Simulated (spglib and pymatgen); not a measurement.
Simulated powder pattern, Cu Kα1, λ = 1.54056 Å (kinematic, ideal powder, no thermal factors, no anomalous dispersion; the 14 strongest lines at most, above 1 %, up to 2θ = 90°):

| 2θ (°) | I/Imax (%) |
|---|---|
| 25.31 | 100 |
| 25.66 | 76 |
| 30.76 | 98 |
| 36.20 | 25 |
| 37.25 | 18 |
| 40.11 | 16 |
| 42.28 | 16 |
| 46.00 | 21 |
| 47.96 | 35 |
| 49.09 | 22 |
| 54.16 | 25 |
| 55.15 | 36 |
| 57.09 | 18 |
| 64.92 | 17 |

Which structure gives this pattern?
(A) TiO2, Pbca (No. 61), a = 5.1491 Å, b = 9.1942 Å, c = 5.4591 Å, α = β = γ = 90.00°
(B) Ti4O5, I4/m (No. 87), a = b = 6.6123 Å, c = 4.1506 Å, α = β = γ = 90.00°
(C) TiNi, P-3 (No. 147), a = b = 7.2189 Å, c = 5.3125 Å, α = β = 90.00°, γ = 120.00°
(D) Ti3O, P312 (No. 149), a = b = 5.1353 Å, c = 14.2353 Å, α = β = 90.00°, γ = 120.00°

A, TiO2, Pbca (No. 61), a = 5.1491 Å, b = 9.1942 Å, c = 5.4591 Å, α = β = γ = 90.00°

Other candidates: TiNi, DFT-relaxed, Materials Project mp-2716; Ti4O5, DFT-relaxed, Materials Project mp-10734; Ti3O, DFT-relaxed, Materials Project mp-557812.

The structure is the DFT-relaxed one (GGA, GGA+U or r2SCAN) of Materials Project entry mp-1840. (spglib and pymatgen; tolerance 0.01 Å.)
